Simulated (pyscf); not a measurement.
Thermochemistry of product channels of I–SiH₂–I + H atom (H•) on the doublet surface, in kcal/mol, from ωB97M-D3(BJ)/def2-TZVP energies (ideal gas, 1 atm, RRHO with modes under 100 cm⁻¹ raised to 100, one conformer, R ln 2 for chiral ones without a mode under 150 cm⁻¹). Structures and frequencies: ωB97X-D3(BJ)/def2-SVP in PySCF.

```csv
products,ΔE,ΔH(298 K),ΔG(298 K),ΔG(900 K)
I–SiH•–I + hydrogen (H₂),-16.5,-15.5,-17.3,-20.8
I• + H₃Si–I,-17.9,-14.5,-14.9,-14.6
```

These are energies of the channels, which say nothing of barriers. Left out: orbital degeneracy and the spin-orbit lowering of I, which is large for Br, Se, Te and I. Elements past Kr carry the def2 core potentials, without spin-orbit coupling.
